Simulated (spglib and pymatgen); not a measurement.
Space group Imma (No. 74); a = 4.603 Å, b = 7.541 Å, c = 7.417 Å, α = 90.00°, β = 90.00°, γ = 90.00°

| atom | site | symmetry | x | y | z |
|---|---|---|---|---|---|
| Pr | 4e | mm2 | 0.0000 | 0.2500 | 0.5427 |
| Zn | 8h | m.. | 0.0000 | 0.0603 | 0.1645 |

List all atoms of the conventional cell.

12 atoms, in fractional coordinates:

| atom | x | y | z |
|---|---|---|---|
| Pr | 0.0000 | 0.2500 | 0.5427 |
| Pr | 0.0000 | 0.7500 | 0.4573 |
| Pr | 0.5000 | 0.2500 | 0.9573 |
| Pr | 0.5000 | 0.7500 | 0.0427 |
| Zn | 0.0000 | 0.0603 | 0.1645 |
| Zn | 0.0000 | 0.4397 | 0.1645 |
| Zn | 0.0000 | 0.5603 | 0.8355 |
| Zn | 0.0000 | 0.9397 | 0.8355 |
| Zn | 0.5000 | 0.0603 | 0.3355 |
| Zn | 0.5000 | 0.4397 | 0.3355 |
| Zn | 0.5000 | 0.5603 | 0.6645 |
| Zn | 0.5000 | 0.9397 | 0.6645 |

Coordinates from mp-1072856 of the Materials Project (computed, not measured). By spglib and pymatgen, symprec 0.01 Å.
